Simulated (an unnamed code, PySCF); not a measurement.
Process, species as SMILES: COB(C)C [methoxy(dimethyl)borane] -> CB(C)[O] + [CH3] (CH3) (the C-O bond at the site shown breaks; other sites are not compared here)
Geometries: B3LYP-D3(BJ)/def2-TZVP minima from the unnamed code, one conformer each, not searched for the lowest. Frequencies are from the unnamed code or PySCF.
Geometry of the first species:
```
B
O 1 1.3630
C 2 1.4212 1 122.88
H 3 1.0888 2 107.58 1 179.50
H 3 1.0924 4 108.98 2 120.76
H 3 1.0924 4 108.97 5 118.54
C 1 1.5715 2 116.45 3 179.98
H 7 1.0905 1 113.30 2 -0.15
H 7 1.0955 8 108.51 1 123.00
H 7 1.0955 8 108.49 9 114.06
C 1 1.5795 2 121.17 3 -0.03
H 11 1.0902 1 112.80 2 -179.82
H 11 1.0955 12 107.70 1 -123.24
H 11 1.0956 12 107.68 13 -113.62
```

Wanted: bond dissociation energy (enthalpy at 298 K, with B3LYP-D3(BJ) rigid-rotor harmonic-oscillator terms), in kcal/mol. Valence correlation only, unless marked. UHF or UKS for open shells. Spin-orbit coupling is left out. Non-relativistic. CBS marks a two-point X^-3 extrapolation of the correlation energy; Hartree-Fock from the larger set.

| level | program | bond dissociation energy (kcal/mol) |
|---|---|---|
| HF/6-31G | unnamed code | 40.7 |
| HF/cc-pVQZ | unnamed code | 45.4 |
| revPBE-D4/def2-TZVPD | unnamed code + dftd4 | 70.6 |
| revPBE/def2-TZVPD | unnamed code | 65.3 |
| r2SCAN/def2-TZVPD | unnamed code | 68.5 |
| B3LYP-D3(BJ)/def2-TZVPD | unnamed code + dftd3 | 72.4 |
| B3LYP-D4/def2-TZVPD | unnamed code + dftd4 | 72.6 |

**Question.** Estimate the value at CCSD(T)/CBS(cc-pVTZ,cc-pVQZ) as computed with the unnamed code.

**Answer.** 80.3 kcal/mol, so B3LYP-D4/def2-TZVPD differs from it by -7.7 kcal/mol.
